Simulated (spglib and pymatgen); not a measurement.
**LiBi(PO$_{3}$)$_{4}$ in C2/c**

Space group C2/c (No. 15); a = 16.344 Å, b = 7.023 Å, c = 9.705 Å, α = γ = 90.00°, β = 126.06°

```json
[
 {"atom": "Li", "site": "4e", "symmetry": "2", "x": "0.0000", "y": "0.7003", "z": "0.2500"},
 {"atom": "Bi", "site": "4e", "symmetry": "2", "x": "0.0000", "y": "0.1929", "z": "0.2500"},
 {"atom": "P", "site": "8f", "symmetry": "1", "x": "0.1470", "y": "0.1532", "z": "0.6962"},
 {"atom": "P", "site": "8f", "symmetry": "1", "x": "0.1392", "y": "0.4422", "z": "0.1153"},
 {"atom": "O", "site": "8f", "symmetry": "1", "x": "0.1198", "y": "0.2775", "z": "0.1884"},
 {"atom": "O", "site": "8f", "symmetry": "1", "x": "0.3427", "y": "0.1226", "z": "0.2711"},
 {"atom": "O", "site": "8f", "symmetry": "1", "x": "0.1310", "y": "0.1089", "z": "0.5322"},
 {"atom": "O", "site": "8f", "symmetry": "1", "x": "0.2463", "y": "0.4191", "z": "0.1468"},
 {"atom": "O", "site": "8f", "symmetry": "1", "x": "0.0697", "y": "0.0937", "z": "0.7233"},
 {"atom": "O", "site": "8f", "symmetry": "1", "x": "0.4346", "y": "0.0133", "z": "0.0696"}
]
```

Problem. How many optical modes are there at Γ, of which symmetry, and which show in IR and Raman spectra?

Solution. Point group 2/m, 36 atoms in the primitive cell, 108 modes. Γ = 26Ag + 28Bg + 26Au + 28Bu. Acoustic: Au + 2Bu. IR active: 25Au + 26Bu. Raman active: 26Ag + 28Bg. Silent: none. (Labels as in phonopy's character tables, standard setting.)

Structure: Materials Project mp-504354, relaxed with DFT. By spglib and pymatgen, symprec 0.01 Å.
